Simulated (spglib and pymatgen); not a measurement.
# Ba(AlGe)2: a form to analyse

```cif
data_Al8Ba4Ge8
_chemical_formula_sum 'Ba4 Al8 Ge8'
_space_group_name_H-M_alt 'Pnma'
_space_group_IT_number 62
_space_group_name_Hall '-P 2ac 2n'
_cell_length_a 10.26386
_cell_length_b 4.28098
_cell_length_c 11.00472
_cell_angle_alpha 90.000
_cell_angle_beta 90.000
_cell_angle_gamma 90.000
loop_
_atom_site_label
_atom_site_type_symbol
_atom_site_symmetry_multiplicity
_atom_site_Wyckoff_symbol
_atom_site_fract_x
_atom_site_fract_y
_atom_site_fract_z
_atom_site_occupancy
Ba1 Ba 4 c 0.24776 0.25000 0.17521 1
Al1 Al 4 c 0.04151 0.25000 0.88303 1
Al2 Al 4 c 0.10017 0.25000 0.45334 1
Ge1 Ge 4 c 0.35309 0.25000 0.45962 1
Ge2 Ge 4 c 0.02390 0.75000 0.34326 1
```

Task: Compute the powder pattern for Mo Kα radiation (λ = 0.71073 Å).

Result: Simulated powder pattern, Mo Kα, λ = 0.71073 Å (kinematic, ideal powder, no thermal factors, no anomalous dispersion; the 30 strongest lines at most, above 1 %, up to 2θ = 45°):

```json
[
 {"2θ (°)": "8.40", "d (Å)": "4.849", "I/Imax (%)": "8.9", "hkl": "(102)"},
 {"2θ (°)": "10.22", "d (Å)": "3.990", "I/Imax (%)": "8.9", "hkl": "(011)"},
 {"2θ (°)": "11.81", "d (Å)": "3.454", "I/Imax (%)": "9.1", "hkl": "(103)"},
 {"2θ (°)": "12.49", "d (Å)": "3.267", "I/Imax (%)": "10", "hkl": "(301)"},
 {"2θ (°)": "12.71", "d (Å)": "3.209", "I/Imax (%)": "7.9", "hkl": "(112)"},
 {"2θ (°)": "12.96", "d (Å)": "3.150", "I/Imax (%)": "100", "hkl": "(211)"},
 {"2θ (°)": "14.05", "d (Å)": "2.905", "I/Imax (%)": "36", "hkl": "(302)"},
 {"2θ (°)": "15.19", "d (Å)": "2.688", "I/Imax (%)": "69", "hkl": "(113)"},
 {"2θ (°)": "15.37", "d (Å)": "2.657", "I/Imax (%)": "29", "hkl": "(104)"},
 {"2θ (°)": "15.73", "d (Å)": "2.597", "I/Imax (%)": "9.8", "hkl": "(311)"},
 {"2θ (°)": "17.58", "d (Å)": "2.326", "I/Imax (%)": "18", "hkl": "(402)"},
 {"2θ (°)": "19.11", "d (Å)": "2.140", "I/Imax (%)": "27", "hkl": "(020)"},
 {"2θ (°)": "21.37", "d (Å)": "1.917", "I/Imax (%)": "6.9", "hkl": "(314)"},
 {"2θ (°)": "21.71", "d (Å)": "1.887", "I/Imax (%)": "7.3", "hkl": "(413)"},
 {"2θ (°)": "21.83", "d (Å)": "1.876", "I/Imax (%)": "6.3", "hkl": "(404)"},
 {"2θ (°)": "22.41", "d (Å)": "1.829", "I/Imax (%)": "16", "hkl": "(215)"},
 {"2θ (°)": "22.45", "d (Å)": "1.825", "I/Imax (%)": "20", "hkl": "(511)"},
 {"2θ (°)": "23.80", "d (Å)": "1.723", "I/Imax (%)": "17", "hkl": "(322)"},
 {"2θ (°)": "24.15", "d (Å)": "1.699", "I/Imax (%)": "6.3", "hkl": "(315)"},
 {"2θ (°)": "24.62", "d (Å)": "1.667", "I/Imax (%)": "16", "hkl": "(124)"},
 {"2θ (°)": "24.84", "d (Å)": "1.653", "I/Imax (%)": "9.0", "hkl": "(513)"},
 {"2θ (°)": "26.08", "d (Å)": "1.575", "I/Imax (%)": "12", "hkl": "(422)"},
 {"2θ (°)": "26.13", "d (Å)": "1.572", "I/Imax (%)": "8.5", "hkl": "(611)"},
 {"2θ (°)": "27.87", "d (Å)": "1.476", "I/Imax (%)": "7.0", "hkl": "(017)"},
 {"2θ (°)": "29.02", "d (Å)": "1.418", "I/Imax (%)": "7.5", "hkl": "(217)"},
 {"2θ (°)": "29.05", "d (Å)": "1.417", "I/Imax (%)": "7.8", "hkl": "(702)+(515)"},
 {"2θ (°)": "30.20", "d (Å)": "1.364", "I/Imax (%)": "9.5", "hkl": "(231)"},
 {"2θ (°)": "31.26", "d (Å)": "1.319", "I/Imax (%)": "8.8", "hkl": "(133)"},
 {"2θ (°)": "32.03", "d (Å)": "1.288", "I/Imax (%)": "5.9", "hkl": "(615)"},
 {"2θ (°)": "39.35", "d (Å)": "1.055", "I/Imax (%)": "6.5", "hkl": "(913)"}
]
```

Structure: Materials Project mp-570482, relaxed with DFT. By spglib and pymatgen, symprec 0.01 Å.
